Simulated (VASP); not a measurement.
# BaO: NMR shieldings, part 2 of 3

Wanted: the shieldings and field gradients at the nuclei of BaO. The cell is of the rock-salt type, one of the forms listed for this formula, which need not be the common one. The start is a cell from a database of measured crystal structures.

VASP 6.6.1, plane waves and PAW; the level of theory is named at each step.

So far. Step 2 (Ground state): The cell has a gap of 1.90 eV on this mesh and a pressure of +4.9 GPa, which holds the misfit of the given cell and coordinates with this functional, and any error of cutoff, mesh and data sets. Spin-orbit coupling is left out, which can shift or reorder these edges.

The database entry behind the starting cell differs from later determinations by our own check (about 0.7 % short), so it need not match the best structure at ambient conditions.

## 3. Shielding tensors

This step: chemical shifts by linear response (GIPAW), PBE; plane waves and PAW (Ba_sv, O) (VASP 6.6.1).

LCHIMAG computes the induced currents by linear response. It needs tightly converged orbitals and a cutoff well above the default; LEFG adds the field gradients at no cost.

The input, INCAR:

```
SYSTEM = BaO
PREC = Accurate
ENCUT = 560
EDIFF = 1E-09
NELM = 100
ISMEAR = 0
SIGMA = 0.01
LREAL = .FALSE.
ALGO = Normal
GGA = PE
NBANDS = 14
LWAVE = .FALSE.
LCHARG = .FALSE.
KPAR = 4
LCHIMAG = .TRUE.
LEFG = .TRUE.
DQ = 0.001
ICHIBARE = 1
LNMR_SYM_RED = .TRUE.
```

The input, POSCAR:

```
BaO
1.0
    0.0000000000      2.7500000000      2.7500000000
    2.7500000000      0.0000000000      2.7500000000
    2.7500000000      2.7500000000      0.0000000000
Ba O
1 1
Direct
    0.0000000000      0.0000000000      0.0000000000
    0.5000000000      0.5000000000      0.5000000000
```

The input, KPOINTS:

```
Automatic mesh
0
Gamma
12 12 12
0 0 0
```

Potentials, in the order of the species: Ba_sv and O (PBE family, release 64).

Started as:

```sh
mpirun -np 4 vasp_std
```

Output:

```text
[... set-up lines as in an earlier step ...]
 entering main loop
       N       E                     dE             d eps       ncg     rms          rms(c)
DAV:   1     0.861019748225E+02    0.86102E+02   -0.83126E+03  2016   0.112E+03
DAV:   2    -0.101501523005E+02   -0.96252E+02   -0.85843E+02  2768   0.217E+02
DAV:   3    -0.143411336853E+02   -0.41910E+01   -0.41622E+01  2530   0.467E+01
DAV:   4    -0.143977076216E+02   -0.56574E-01   -0.56559E-01  2368   0.540E+00
DAV:   5    -0.143990849197E+02   -0.13773E-02   -0.13773E-02  2466   0.698E-01    0.967E+00
DAV:   6    -0.120077928542E+02    0.23913E+01   -0.92986E+00  2070   0.238E+01    0.632E+00
DAV:   7    -0.117927142993E+02    0.21508E+00   -0.69553E-01  2142   0.678E+00    0.228E+00
DAV:   8    -0.117685861008E+02    0.24128E-01   -0.10136E-01  2442   0.337E+00    0.536E-01
DAV:   9    -0.117696340469E+02   -0.10479E-02   -0.89265E-03  2318   0.914E-01    0.167E-01
DAV:  10    -0.117708576098E+02   -0.12236E-02   -0.24553E-03  2100   0.417E-01    0.461E-02
DAV:  11    -0.117708282967E+02    0.29313E-04   -0.17896E-04  2442   0.132E-01    0.242E-02
DAV:  12    -0.117708330361E+02   -0.47394E-05   -0.28914E-05  2046   0.492E-02    0.446E-03
DAV:  13    -0.117708335964E+02   -0.56032E-06   -0.12485E-06  2590   0.924E-03    0.146E-03
DAV:  14    -0.117708337963E+02   -0.19991E-06   -0.41107E-07  2106   0.557E-03    0.765E-04
DAV:  15    -0.117708337780E+02    0.18276E-07   -0.31811E-08  2578   0.141E-03    0.149E-04
DAV:  16    -0.117708337681E+02    0.99280E-08   -0.21571E-09  2182   0.444E-04    0.671E-05
DAV:  17    -0.117708337701E+02   -0.20127E-08   -0.36141E-10  1344   0.186E-04    0.164E-05
DAV:  18    -0.117708337709E+02   -0.81013E-09   -0.32244E-11  1086   0.484E-05
ion   1
     0.0000000     0.0000000    -0.0000000    -0.0000000     0.0000000     0.0000000
     0.0000600     0.0000000    -0.0000000    -0.0000000     0.0000000     0.0000000
     0.0000826     0.0000000    -0.0000000    -0.0000000     0.0000000     0.0000000
     0.0001137     0.0000000    -0.0000000    -0.0000000     0.0000000     0.0000000
     0.0001566     0.0000000    -0.0000000    -0.0000000     0.0000000     0.0000000

     0.0000000     0.0000000    -0.0000000    -0.0000000     0.0000000     0.0000000
     0.0000600     0.0000000    -0.0000000    -0.0000000     0.0000000     0.0000000
     0.0000826     0.0000000    -0.0000000    -0.0000000     0.0000000     0.0000000
     0.0001137     0.0000000    -0.0000000    -0.0000000     0.0000000     0.0000000
     0.0001566     0.0000000    -0.0000000    -0.0000000     0.0000000     0.0000000

ion   2
     0.0000000    -0.0000000     0.0000000    -0.0000000     0.0000000     0.0000000
     0.0000293    -0.0000000     0.0000000    -0.0000000     0.0000000     0.0000000
     0.0000403    -0.0000000     0.0000000    -0.0000000     0.0000000     0.0000000
     0.0000555    -0.0000000     0.0000000    -0.0000000     0.0000000     0.0000000
     0.0000765    -0.0000000     0.0000000    -0.0000000     0.0000000     0.0000000

     0.0000000    -0.0000000     0.0000000    -0.0000000     0.0000000     0.0000000
     0.0000293    -0.0000000     0.0000000    -0.0000000     0.0000000     0.0000000
     0.0000403    -0.0000000     0.0000000    -0.0000000     0.0000000     0.0000000
     0.0000555    -0.0000000     0.0000000    -0.0000000     0.0000000     0.0000000
     0.0000765    -0.0000000     0.0000000    -0.0000000     0.0000000     0.0000000

   1 F= -.11770834E+02 E0= -.11770834E+02  d E =-.239209E-24
DAV:   1    -0.120743717978E+03   -0.12074E+03    0.00000E+00     0   0.000E+00
DAV:   2    -0.120743717978E+03    0.00000E+00    0.00000E+00     0   0.000E+00
BDIR= 1  IDIR= 2  IQ= -1
DAV:   1    -0.241466051998E+03   -0.24147E+03   -0.78539E-03  2178   0.756E-01
DAV:   2    -0.241466109148E+03   -0.57150E-04   -0.57150E-04  2262   0.169E-01
DAV:   3    -0.241466109296E+03   -0.14800E-06   -0.14806E-06  2690   0.780E-03
DAV:   4    -0.241466109297E+03   -0.85063E-09   -0.79280E-09  2304   0.594E-04
       N       E                     dE             d eps       ncg     rms
RMM:   1    -0.576297269742E+02   -0.57630E+02   -0.10204E+02  3769   0.482E+01
RMM:   2    -0.599487227924E+02   -0.23190E+01   -0.45474E+00  4234   0.697E+00
RMM:   3    -0.601025240134E+02   -0.15380E+00   -0.22149E-01  4257   0.131E+00
RMM:   4    -0.601106426549E+02   -0.81186E-02   -0.22767E-02  4340   0.332E-01
RMM:   5    -0.601111239813E+02   -0.48133E-03   -0.77518E-04  4337   0.606E-02
RMM:   6    -0.601111465086E+02   -0.22527E-04   -0.68451E-05  4231   0.152E-02
RMM:   7    -0.601111478657E+02   -0.13571E-05   -0.34452E-06  4058   0.318E-03
RMM:   8    -0.601111479604E+02   -0.94761E-07   -0.35981E-07  3935   0.822E-04
RMM:   9    -0.601111479711E+02   -0.10616E-07   -0.37105E-08  3539   0.221E-04
RMM:  10    -0.601111479722E+02   -0.11618E-08   -0.46456E-09  2781   0.765E-05
RMM:  11    -0.601111479724E+02   -0.14428E-09   -0.57416E-10  2518   0.497E-05
BDIR= 1  IDIR= 2  IQ=  0
DAV:   1    -0.241487434232E+03   -0.24149E+03   -0.15804E-11  1086   0.315E-05
DAV:   2    -0.241487434232E+03   -0.21629E-10   -0.25822E-12  1056   0.115E-05
       N       E                     dE             d eps       ncg     rms
RMM:   1    -0.576628799666E+02   -0.57663E+02   -0.10227E+02  3767   0.483E+01
RMM:   3    -0.601480210466E+02   -0.14765E+00   -0.20319E-01  4230   0.130E+00
RMM:   4    -0.601560607219E+02   -0.80397E-02   -0.23306E-02  4298   0.335E-01
RMM:   5    -0.601565429590E+02   -0.48224E-03   -0.75052E-04  4253   0.606E-02
RMM:   6    -0.601565654357E+02   -0.22477E-04   -0.68034E-05  4117   0.153E-02
RMM:   7    -0.601565667805E+02   -0.13447E-05   -0.33618E-06  3960   0.318E-03
RMM:   8    -0.601565668723E+02   -0.91867E-07   -0.34331E-07  3822   0.804E-04
RMM:   9    -0.601565668817E+02   -0.94300E-08   -0.33514E-08  3427   0.209E-04
RMM:  10    -0.601565668827E+02   -0.99142E-09   -0.40084E-09  2633   0.701E-05
BDIR= 1  IDIR= 2  IQ=  1
DAV:   1    -0.241508317781E+03   -0.24151E+03   -0.78528E-03  2172   0.756E-01
DAV:   2    -0.241508375058E+03   -0.57277E-04   -0.57277E-04  2268   0.169E-01
DAV:   3    -0.241508375207E+03   -0.14855E-06   -0.14857E-06  2684   0.786E-03
DAV:   4    -0.241508375208E+03   -0.89813E-09   -0.86545E-09  2314   0.611E-04
       N       E                     dE             d eps       ncg     rms
RMM:   1    -0.576957372958E+02   -0.57696E+02   -0.10251E+02  3762   0.483E+01
RMM:   2    -0.600443633211E+02   -0.23486E+01   -0.46689E+00  4237   0.699E+00
RMM:   3    -0.601934629982E+02   -0.14910E+00   -0.20454E-01  4249   0.131E+00
RMM:   4    -0.602015364029E+02   -0.80734E-02   -0.23282E-02  4343   0.337E-01
[...]
RMM:   4    -0.549369014004E+02   -0.82037E-02   -0.22820E-02  4426   0.306E-01
RMM:   5    -0.549374000499E+02   -0.49865E-03   -0.13616E-03  4366   0.615E-02
RMM:   6    -0.549374489867E+02   -0.48937E-04   -0.16430E-04  4362   0.161E-02
RMM:   7    -0.549374540236E+02   -0.50368E-05   -0.17326E-05  4261   0.397E-03
RMM:   8    -0.549374546960E+02   -0.67245E-06   -0.25729E-06  4176   0.111E-03
RMM:   9    -0.549374547855E+02   -0.89519E-07   -0.31448E-07  3672   0.319E-04
RMM:  10    -0.549374547993E+02   -0.13715E-07   -0.57601E-08  2881   0.113E-04
RMM:  11    -0.549374548013E+02   -0.20321E-08   -0.68480E-09  2623   0.644E-05
RMM:  12    -0.549374548016E+02   -0.31268E-09   -0.14261E-09  2550   0.512E-05
BDIR= 3  IDIR= 1  IQ=  0
DAV:   1    -0.241487434232E+03   -0.24149E+03   -0.15782E-11  1086   0.315E-05
DAV:   2    -0.241487434232E+03   -0.41950E-10   -0.28867E-12  1056   0.115E-05
       N       E                     dE             d eps       ncg     rms
RMM:   1    -0.528636637844E+02   -0.52864E+02   -0.78357E+01  3939   0.477E+01
RMM:   2    -0.548093853200E+02   -0.19457E+01   -0.65079E+00  4348   0.678E+00
RMM:   3    -0.549412751523E+02   -0.13189E+00   -0.26021E-01  4270   0.123E+00
RMM:   4    -0.549492905540E+02   -0.80154E-02   -0.22138E-02  4375   0.305E-01
RMM:   5    -0.549497723231E+02   -0.48177E-03   -0.13119E-03  4302   0.613E-02
RMM:   6    -0.549498176889E+02   -0.45366E-04   -0.15199E-04  4275   0.159E-02
RMM:   7    -0.549498224021E+02   -0.47132E-05   -0.16252E-05  4149   0.387E-03
RMM:   8    -0.549498230182E+02   -0.61610E-06   -0.23872E-06  4056   0.108E-03
RMM:   9    -0.549498231051E+02   -0.86886E-07   -0.30351E-07  3571   0.311E-04
RMM:  10    -0.549498231181E+02   -0.13024E-07   -0.55582E-08  2782   0.110E-04
RMM:  11    -0.549498231201E+02   -0.20453E-08   -0.68358E-09  2540   0.634E-05
RMM:  12    -0.549498231204E+02   -0.31027E-09   -0.14354E-09  2458   0.505E-05
BDIR= 3  IDIR= 1  IQ=  1
DAV:   1    -0.241467703855E+03   -0.24147E+03   -0.78996E-03  2268   0.757E-01
DAV:   2    -0.241467766781E+03   -0.62926E-04   -0.62926E-04  2190   0.169E-01
DAV:   3    -0.241467767077E+03   -0.29631E-06   -0.29629E-06  2838   0.847E-03
DAV:   4    -0.241467767079E+03   -0.21658E-08   -0.21737E-08  2190   0.666E-04
DAV:   5    -0.241467767079E+03   -0.30809E-10   -0.62607E-10  1816   0.750E-05
       N       E                     dE             d eps       ncg     rms
RMM:   1    -0.528690359070E+02   -0.52869E+02   -0.78388E+01  3940   0.477E+01
RMM:   2    -0.548199667168E+02   -0.19509E+01   -0.65366E+00  4343   0.678E+00
RMM:   3    -0.549529601904E+02   -0.13299E+00   -0.26345E-01  4307   0.123E+00
RMM:   4    -0.549610590342E+02   -0.80988E-02   -0.22382E-02  4424   0.305E-01
RMM:   5    -0.549615464026E+02   -0.48737E-03   -0.13287E-03  4365   0.610E-02
RMM:   6    -0.549615935164E+02   -0.47114E-04   -0.15805E-04  4359   0.161E-02
RMM:   7    -0.549615984821E+02   -0.49657E-05   -0.16978E-05  4252   0.393E-03
RMM:   8    -0.549615991369E+02   -0.65474E-06   -0.25321E-06  4158   0.112E-03
RMM:   9    -0.549615992297E+02   -0.92873E-07   -0.32407E-07  3670   0.324E-04
RMM:  10    -0.549615992437E+02   -0.13996E-07   -0.59690E-08  2880   0.113E-04
RMM:  11    -0.549615992459E+02   -0.22108E-08   -0.73899E-09  2604   0.647E-05
RMM:  12    -0.549615992463E+02   -0.33903E-09   -0.15729E-09  2523   0.514E-05
BDIR= 3  IDIR= 2  IQ= -1
DAV:   1    -0.241466051998E+03   -0.24147E+03   -0.78539E-03  2178   0.756E-01
DAV:   2    -0.241466109148E+03   -0.57150E-04   -0.57150E-04  2262   0.169E-01
DAV:   3    -0.241466109296E+03   -0.14806E-06   -0.14806E-06  2690   0.780E-03
DAV:   4    -0.241466109297E+03   -0.77742E-09   -0.79280E-09  2304   0.594E-04
       N       E                     dE             d eps       ncg     rms
RMM:   1    -0.612565526289E+02   -0.61257E+02   -0.11688E+02  3859   0.492E+01
RMM:   2    -0.644543833916E+02   -0.31978E+01   -0.95005E+00  4278   0.799E+00
RMM:   3    -0.646465465364E+02   -0.19216E+00   -0.32993E-01  4252   0.146E+00
RMM:   4    -0.646565605879E+02   -0.10014E-01   -0.26338E-02  4361   0.354E-01
RMM:   5    -0.646572796341E+02   -0.71905E-03   -0.18521E-03  4319   0.754E-02
RMM:   6    -0.646573405701E+02   -0.60936E-04   -0.18295E-04  4272   0.188E-02
RMM:   7    -0.646573460575E+02   -0.54875E-05   -0.17917E-05  4121   0.429E-03
RMM:   8    -0.646573467513E+02   -0.69374E-06   -0.26664E-06  4041   0.120E-03
RMM:   9    -0.646573468486E+02   -0.97278E-07   -0.33670E-07  3569   0.340E-04
RMM:  10    -0.646573468631E+02   -0.14521E-07   -0.61865E-08  2756   0.119E-04
RMM:  11    -0.646573468654E+02   -0.22882E-08   -0.76089E-09  2495   0.667E-05
RMM:  12    -0.646573468657E+02   -0.34748E-09   -0.16101E-09  2427   0.517E-05
BDIR= 3  IDIR= 2  IQ=  0
DAV:   1    -0.241487434232E+03   -0.24149E+03   -0.15833E-11  1086   0.315E-05
DAV:   2    -0.241487434232E+03    0.15746E-10   -0.28795E-12  1056   0.115E-05
       N       E                     dE             d eps       ncg     rms
RMM:   1    -0.612311137910E+02   -0.61231E+02   -0.11670E+02  3856   0.492E+01
RMM:   2    -0.644088107329E+02   -0.31777E+01   -0.93938E+00  4284   0.798E+00
RMM:   3    -0.645985823676E+02   -0.18977E+00   -0.32532E-01  4213   0.145E+00
RMM:   4    -0.646084880259E+02   -0.99057E-02   -0.26310E-02  4312   0.353E-01
RMM:   5    -0.646091607913E+02   -0.67277E-03   -0.17044E-03  4266   0.731E-02
RMM:   6    -0.646092178324E+02   -0.57041E-04   -0.17549E-04  4202   0.184E-02
RMM:   7    -0.646092230136E+02   -0.51812E-05   -0.17013E-05  4035   0.421E-03
RMM:   8    -0.646092236633E+02   -0.64971E-06   -0.24996E-06  3958   0.116E-03
RMM:   9    -0.646092237543E+02   -0.91011E-07   -0.31506E-07  3491   0.329E-04
RMM:  10    -0.646092237678E+02   -0.13494E-07   -0.57462E-08  2685   0.116E-04
RMM:  11    -0.646092237699E+02   -0.21109E-08   -0.70134E-09  2425   0.652E-05
RMM:  12    -0.646092237703E+02   -0.31719E-09   -0.14660E-09  2363   0.507E-05
BDIR= 3  IDIR= 2  IQ=  1
DAV:   1    -0.241508317781E+03   -0.24151E+03   -0.78528E-03  2172   0.756E-01
DAV:   2    -0.241508375058E+03   -0.57277E-04   -0.57277E-04  2268   0.169E-01
DAV:   3    -0.241508375207E+03   -0.14860E-06   -0.14857E-06  2684   0.786E-03
DAV:   4    -0.241508375208E+03   -0.83486E-09   -0.86544E-09  2314   0.611E-04
       N       E                     dE             d eps       ncg     rms
RMM:   1    -0.611679084373E+02   -0.61168E+02   -0.11614E+02  3850   0.492E+01
RMM:   2    -0.643601804981E+02   -0.31923E+01   -0.93708E+00  4284   0.799E+00
RMM:   3    -0.645496745294E+02   -0.18949E+00   -0.32730E-01  4253   0.145E+00
RMM:   4    -0.645597081619E+02   -0.10034E-01   -0.26869E-02  4358   0.352E-01
RMM:   5    -0.645603926294E+02   -0.68447E-03   -0.17460E-03  4308   0.732E-02
RMM:   6    -0.645604522490E+02   -0.59620E-04   -0.18554E-04  4274   0.184E-02
RMM:   7    -0.645604576417E+02   -0.53927E-05   -0.17734E-05  4108   0.420E-03
RMM:   8    -0.645604583402E+02   -0.69855E-06   -0.26649E-06  4044   0.117E-03
RMM:   9    -0.645604584331E+02   -0.92911E-07   -0.32355E-07  3555   0.331E-04
RMM:  10    -0.645604584472E+02   -0.14105E-07   -0.59169E-08  2754   0.118E-04
RMM:  11    -0.645604584493E+02   -0.20862E-08   -0.69905E-09  2499   0.657E-05
RMM:  12    -0.645604584496E+02   -0.31824E-09   -0.14512E-09  2421   0.510E-05
       N       E                     dE             d eps       ncg     rms
RLQ:   1    -0.487435599322E+00   -0.48744E+00   -0.13827E+00  3132   0.616E+00
RLQ:   2    -0.526053046835E+00   -0.38617E-01   -0.87304E-02  3753   0.682E-01
RLQ:   3    -0.528928128022E+00   -0.28751E-02   -0.67278E-03  3874   0.142E-01
RLQ:   4    -0.529046649133E+00   -0.11852E-03   -0.23416E-04  3743   0.287E-02
RLQ:   5    -0.529054431495E+00   -0.77824E-05   -0.25201E-05  3371   0.709E-03
RLQ:   6    -0.529054894784E+00   -0.46329E-06   -0.14779E-06  3044   0.142E-03
RLQ:   7    -0.529054937229E+00   -0.42445E-07   -0.14238E-07  2830   0.372E-04
RLQ:   8    -0.529054941626E+00   -0.43965E-08   -0.17040E-08  2450   0.119E-04
RLQ:   9    -0.529054942205E+00   -0.57929E-09   -0.21541E-09  2004   0.572E-05
```

It took 3 min on 4 MPI ranks of Intel Xeon 6975P-C (Granite Rapids), shared host; peak memory 1.6 GiB; 12 min of CPU time.

Parts of OUTCAR (step 3):

```text
The static configuration has the point symmetry O_h .

 Found     72 irreducible k-points:

   k-points           NKPTS =     72   k-points in BZ     NKDIM =     72   number of bands    NBANDS=     14

   ENCUT  =  560.0 eV  41.16 Ry    6.42 a.u.   7.50  7.50  7.50*2*pi/ulx,y,z

   NELECT =      16.0000    total number of electrons

  Total        1.2601756      1.2601756      1.2601756     -0.0000000     -0.0000000     -0.0000000
  in kB       48.5415411     48.5415411     48.5415411     -0.0000000     -0.0000000     -0.0000000
  external PRESSURE =      48.5415411 kB  Pullay stress =       0.0000000 kB

  energy-cutoff  :      560.00
  volume of cell :       41.59
      direct lattice vectors                 reciprocal lattice vectors
     0.000000000  2.750000000  2.750000000    -0.181818182  0.181818182  0.181818182
     2.750000000  0.000000000  2.750000000     0.181818182 -0.181818182  0.181818182
     2.750000000  2.750000000  0.000000000     0.181818182  0.181818182 -0.181818182

 Electric field gradients after diagonalization (V/A^2)
 (convention: |V_zz| > |V_xx| > |V_yy|)
----------------------------------------------------------------------
 ion       V_xx      V_yy      V_zz     asymmetry (V_yy - V_xx)/ V_zz
----------------------------------------------------------------------
   1       0.000     0.000    -0.000       0.000
   2       0.001     0.001    -0.002       0.000
----------------------------------------------------------------------

  ORBITAL MAGNETIC SUSCEPTIBILITY, excluding core contribution
 -------------------------------------------------------------
  Approximate magnetic susceptibility, pGv (10^-6 cm^3/mole)
     1        -19.303219          0.000000          0.000000
     2         -0.000000        -19.303219          0.000000
     3          0.000000          0.000000        -19.303219
 -------------------------------------------------------------
  Approximate magnetic susceptibility, vGv (10^-6 cm^3/mole)
     1        -13.442720          0.000000          0.000000
     2         -0.000000        -13.442720          0.000000
     3          0.000000          0.000000        -13.442720

  CSA tensor (J. Mason, Solid State Nucl. Magn. Reson. 2, 285 (1993))
  for chemical shielding  (including the isotropic core contribution)

  BDIR labels direction of applied magnetic field (i.e. B0)
  For BDIR==1, B0 along x-axis, etc.
  Induced field listed along cartesian directions for each BDIR
 ------------------------------------------------------------------------------------------
                 EXCLUDING G=0 CONTRIBUTION              INCLUDING G=0 CONTRIBUTION
 ------------------------------------------------------------------------------------------
  ion  BDIR            X           Y           Z                X           Y           Z
          (   iso_shield        span        skew ) (   iso_shield        span        skew )
 ------------------------------------------------------------------------------------------
    1     1    4339.6466      0.0000      0.0000        4349.7420      0.0000      0.0000
          2       0.0000   4339.6466      0.0000           0.0000   4349.7420      0.0000
          3      -0.0000     -0.0000   4339.6466          -0.0000     -0.0000   4349.7420
          (    4339.6466      0.0000      0.0000 ) (    4349.7420      0.0000      0.0000 )

    2     1    -474.9554      0.0000      0.0000        -464.8600      0.0000      0.0000
          2       0.0000   -474.9554      0.0000           0.0000   -464.8600      0.0000
          3       0.0000      0.0000   -474.9554          -0.0000      0.0000   -464.8600
          (    -474.9554      0.0000      0.0000 ) (    -464.8600      0.0000      0.0000 )
 ------------------------------------------------------------------------------------------

[... 5 parts as in an earlier step ...]

[... 2 further parts left out ...]
```

Spin-orbit coupling is left out, which changes shieldings on and beside heavy atoms by much.

This step gave:

```
Fermi energy                   : 2.097 eV
pressure                       : 4.854 GPa
gap on the k-mesh              : 1.899 eV
least direct gap on the k-mesh : 1.899 eV
```

Valence and core; the G = 0 term is that of a spherical sample. NMR shielding, by row:

```csv
atom,isotropic shielding (ppm),span (ppm),skew,isotropic shielding without the G = 0 term (ppm)
Ba1,4350,0,-,4340
O2,-464.9,0,-,-475
```

Ordered as |Vzz| ≥ |Vxx| ≥ |Vyy|, the program's way. Electric field gradients, by row:

| atom | Vxx (V/Å²) | Vyy (V/Å²) | Vzz (V/Å²) | asymmetry |
| --- | --- | --- | --- | --- |
| Ba1 | 0 | 0 | 0 | - |
| O2 | 0.001 | 0.001 | -0.002 | - |

[end of part 2 of 3]

[Lines on the potential files, build, host, timing and source positions are cut from VASP's logs without a mark.]

[Logs are printed without paths, hosts, clocks, repeated set-up lines and the standing remarks that a program may print on its own settings, such as how far it seeks lower states.]

[Hosts, paths, dates, database ids (printed as entryN), source tags and the programs' standing remarks are cut or masked in the printed files.]
